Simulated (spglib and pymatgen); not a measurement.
Space group P6₃/mmc (No. 194); a = b = 4.9743 Å, c = 3.9533 Å, α = β = 90.00°, γ = 120.00°

```
atom  site  symmetry       x       y       z
----  ----  --------  ------  ------  ------
Mn      6h       mm2  0.1624  0.3248  0.2500
Co      2d      -6m2  0.6667  0.3333  0.2500
```

**Question.** How many optical modes are there at Γ, of which symmetry, and which show in IR and Raman spectra?

**Answer.** Point group 6/mmm, 8 atoms in the primitive cell, 24 modes. Γ = A1g + A2g + 2B1g + E1g + 3E2g + 2A2u + B1u + B2u + 3E1u + E2u. Acoustic: A2u + E1u. IR active: A2u + 2E1u. Raman active: A1g + E1g + 3E2g. Silent: A2g + 2B1g + B1u + B2u + E2u. (Labels as in phonopy's character tables, standard setting.)

Structure: Materials Project mp-1185970, relaxed with DFT. (spglib and pymatgen; tolerance 0.01 Å.)
